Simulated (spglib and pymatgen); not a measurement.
Space group I4₁/amd, origin choice 1 (No. 141); a = b = 5.4206 Å, c = 10.3680 Å, α = β = γ = 90.00°

| atom | site | symmetry | x | y | z |
|---|---|---|---|---|---|
| Zn | 4a | -4m2 | 0.0000 | 0.0000 | 0.0000 |
| Cu | 8d | .2/m. | 0.2500 | 0.0000 | 0.3750 |
| O | 16h | .m. | 0.2725 | 0.0000 | 0.1244 |

Task: Decompose the zone-centre vibrations into irreducible representations and say which are IR or Raman active.

Result: Point group 4/mmm, 14 atoms in the primitive cell, 42 modes. Γ = 2A1g + A2g + 3B1g + B2g + 4Eg + 2A1u + 5A2u + 2B1u + 4B2u + 7Eu. Acoustic: A2u + Eu. IR active: 4A2u + 6Eu. Raman active: 2A1g + 3B1g + B2g + 4Eg. Silent: A2g + 2A1u + 2B1u + 4B2u. (Labels as in phonopy's character tables, standard setting.)

The structure is the DFT-relaxed one (GGA, GGA+U or r2SCAN) of Materials Project entry mp-1047156. By spglib and pymatgen, symprec 0.01 Å.
